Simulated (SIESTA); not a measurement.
Input and output of a self-consistent single point for Sb2Te3 (R-3m, 5 atoms in the cell) (SIESTA).

Level of theory: GGA revPBE, numerical atomic orbitals TZP, PseudoDojo PBE standard norm-conserving potentials (rewritten from UPF to PSML) run with SIESTA.

```xyz
5
Lattice="2.1851 1.2616 10.7556 -2.1851 1.2616 10.7556 0.0000 -2.5231 10.7556" Properties=species:S:1:pos:R:3 pbc="T T T"
Sb     0.0000     0.0000    19.4956
Sb     0.0000     0.0000    12.7712
Te     0.0000     0.0000    25.2502
Te     0.0000     0.0000     7.0166
Te     0.0000     0.0000     0.0000
```

Reference input (self-consistent single point, DFT, GGA revPBE, numerical atomic orbitals TZP, PseudoDojo PBE standard norm-conserving potentials (rewritten from UPF to PSML)): XC.functional = GGA; XC.authors = revPBE; potentials = PseudoDojo PBE standard; PAO.BasisSize = TZP; PAO.EnergyShift = 0.005 Ry; MeshCutoff = 400 Ry; kgrid.MonkhorstPack = 5 5 5; OccupationFunction = FD; ElectronicTemperature = 100 meV; MaxSCFIterations = 150; SCF.Mixer.Method = Pulay; SCF.Mixer.Weight = 0.25. This run's input differs from it in these lines:

```diff
@@ -36,3 +36,3 @@
 OccupationFunction           FD
-ElectronicTemperature        100.0 meV
+ElectronicTemperature        10 K
```

Output (repeated stretches shortened):

```
        iscf     Eharris(eV)        E_KS(eV)     FreeEng(eV)     dDmax    Ef(eV) dHmax(eV)
   scf:    1   -13506.145833   -13504.472621   -13504.472621  0.874772 -3.546416  4.454547
   scf:    2   -13503.139129   -13504.677801   -13504.677801  0.063195 -3.597258  3.055825
   scf:    3   -13505.261151   -13505.298175   -13505.298175  0.053813 -3.836158  1.512980
   scf:    4   -13505.391951   -13505.354595   -13505.354595  0.023477 -3.798430  0.737074
   scf:    5   -13505.376169   -13505.367251   -13505.367251  0.016689 -3.788540  0.025167
   scf:    6   -13505.367219   -13505.367314   -13505.367314  0.001254 -3.795686  0.025667
   scf:    7   -13505.367405   -13505.367380   -13505.367380  0.000765 -3.802789  0.004165
   scf:    8   -13505.367384   -13505.367382   -13505.367382  0.000677 -3.805298  0.001110
   scf:    9   -13505.367382   -13505.367382   -13505.367382  0.000079 -3.805596  0.001009
   scf:   10   -13505.367382   -13505.367382   -13505.367382  0.000062 -3.805338  0.000428
SCF Convergence by DM+H criterion
max |DM_out - DM_in|         :     0.0000617326
max |H_out - H_in|      (eV) :     0.0004276663
SCF cycle converged after 10 iterations

Using DM_out to compute the final energy and forces

siesta: E_KS(eV) =           -13505.3674

siesta: E_KS - E_eggbox =    -13505.3674

siesta: Atomic forces (eV/Ang):
     1    0.000000    0.000000    0.163772
     2    0.000000   -0.000000   -0.163771
     3    0.000000    0.000000    0.137865
     4   -0.000000   -0.000000   -0.137866
     5    0.000000   -0.000000    0.000000
   Tot    0.000000    0.000000    0.000000
   Max    0.163772
   Res    0.078169    sqrt( Sum f_i^2 / 3N )
   Max    0.163772    constrained

Stress tensor Voigt[x,y,z,yz,xz,xy] (kbar):       -3.74       -3.74       -6.07       -0.00        0.00       -0.00
   [... lines left out ...]
siesta: FreeEng =    -13505.367382
siesta: Cell volume =        177.896643 Ang**3
siesta:           4.51449958         -6.33810188  kBar
   [... lines left out ...]
             -0.155   0.569   0.573   0.569   2.003   2.004   2.005   2.004

              2.003   0.057   0.103   0.035   0.103   0.057

mulliken: Qtot =       78.000

Mulliken Atomic Populations:
Atom #   charge [q] valence [e]  Species
     1    -0.121221   15.121221  Sb
     2    -0.121221   15.121221  Sb
     3     0.065669   15.934331  Te
     4     0.065669   15.934331  Te
     5     0.111105   15.888895  Te
 Total     0.000000
```

The run converged in 10 iterations. Against the reference run the free energy is nearly the same (within 1 meV/atom), the pressure stays at 0.45 GPa, the largest force goes from 0.159 to 0.164 eV/Å and the gap on the mesh moves little (0.333 to 0.331 eV).

The starting cell comes from a database of computed structures (which also holds hypothetical and non-ambient phases and stackings), without a prior relaxation at this level. Its lattice was rescaled by a random factor within 2.5 % of one. Spin-orbit coupling is off. Values carry the incompleteness of an atom-centred basis.

Cost on one core of a shared machine: roughly 5 min.
